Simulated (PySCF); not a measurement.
Constitutional and geometric isomers with formula C3H4O. Isolated molecules, 0 K electronic values unless said otherwise. One relaxed conformer stands for each flexible species; it need not be the lowest. Strings in code marks are SMILES.

The four lowest singlet excitations (Tamm–Dancoff). These are B3LYP-D3(BJ)/def2-TZVP // M06-2X/def2-TZVP (PySCF) values and carry that method's errors. B3LYP has the VWN-RPA correlation part, as in Gaussian. Excitations are Tamm–Dancoff values on a coarser integration grid. The basis has no diffuse functions, so Rydberg states are missing or too high.

| state | energy (eV) | wavelength (nm) | oscillator strength |
|---|---|---|---|
| S1 | 3.68 | 337 | 0.000 |
| S2 | 6.69 | 185 | 0.000 |
| S3 | 6.76 | 183 | 0.470 |
| S4 | 7.47 | 166 | 0.000 |

Question: Which member gives these states?
A) `CC1=CO1`
B) `C1[C@@H]2O[C@H]12`
C) `C=CC=O` (C–C–C–O torsion 180°)
D) `C#COC`

Answer: C, `C=CC=O` (C–C–C–O torsion 180°)
